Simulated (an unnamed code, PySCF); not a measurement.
This unnamed-code input computes a CCSD(T)/cc-pVDZ energy:

Input for the unnamed code:
```yaml
crystal:
  periodic: [false, false, false]
  atoms:
    - {symbol: C, position_ang: [0.41466782, 0.50158874, 0.00509006]}
    - {symbol: C, position_ang: [0.07856360, -0.84556659, -0.00881808]}
    - {symbol: O, position_ang: [0.64057280, 1.63119465, 0.01676927]}
    - {symbol: O, position_ang: [-1.12649914, -1.18078062, -0.01193652]}
    - {symbol: H, position_ang: [0.92802219, -1.53944518, -0.01629389]}
basis:
  gaussian:
    orbitals: cc-pVDZ
magnetization: {spin_polarized: true, initial_magnetization: 1}
correlation: {method: ccsd_t, electrons: outside_noble_gas}
```

Problem. Write an input for the same energy in PySCF and say what it gives.

Solution. 
```python
from pyscf import gto, scf, mp, cc as ccmod

mol = gto.M(
    atom='''
    C     0.41466782    0.50158874    0.00509006
    C     0.07856360   -0.84556659   -0.00881808
    O     0.64057280    1.63119465    0.01676927
    O    -1.12649914   -1.18078062   -0.01193652
    H     0.92802219   -1.53944518   -0.01629389
    ''',
    basis='cc-pvdz',
    charge=0,
    spin=1,
    verbose=4,
)

mf = scf.UHF(mol)
mf.conv_tol = 1e-10
mf.max_cycle = 100
mf.kernel()
mo, _, stable, _ = mf.stability(return_status=True)
if not stable:
    mf.kernel(mf.make_rdm1(mo, mf.mo_occ))
mp2 = mp.MP2(mf, frozen=4).run()
cc = ccmod.CCSD(mf, frozen=4)
cc.max_cycle = 100
cc.kernel()
et = cc.ccsd_t()
print(f'E(CCSD(T)) = {cc.e_tot + et:.9f}')
```
It gives -226.62003 Eh, and the unnamed code -226.62002 Eh, a difference of 0.01 mEh.

It need not be the lowest isomer of its formula.
